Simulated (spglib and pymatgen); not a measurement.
```yaml
crystal:
  lattice:
    - [1.93037, 1.11450, 6.41973]
    - [-1.93037, 1.11450, 6.41973]
    - [0.00000, -2.22900, 6.41973]
  atoms:
    - { symbol: Gd, position: [0.24153, 0.24153, 0.24153] }
    - { symbol: Gd, position: [0.75847, 0.75847, 0.75847] }
    - { symbol: O, position: [0.12183, 0.12183, 0.12183] }
    - { symbol: O, position: [0.87817, 0.87817, 0.87817] }
    - { symbol: F, position: [0.36995, 0.36995, 0.36995] }
    - { symbol: F, position: [0.63005, 0.63005, 0.63005] }
```

Task: Convert this structure to an XYZ file.

Result: 
```xyz
6
Lattice="1.9304 1.1145 6.4197 -1.9304 1.1145 6.4197 0.0000 -2.2290 6.4197" Properties=species:S:1:pos:R:3 pbc="T T T"
Gd     0.0000     0.0000     4.6517
Gd     0.0000     0.0000    14.6075
O      0.0000     0.0000     2.3463
O      0.0000     0.0000    16.9129
F      0.0000     0.0000     7.1250
F      0.0000     0.0000    12.1342
```

The structure is the DFT-relaxed one (GGA, GGA+U or r2SCAN) of Materials Project entry mp-753721. Worked out with spglib and pymatgen to 0.01 Å.
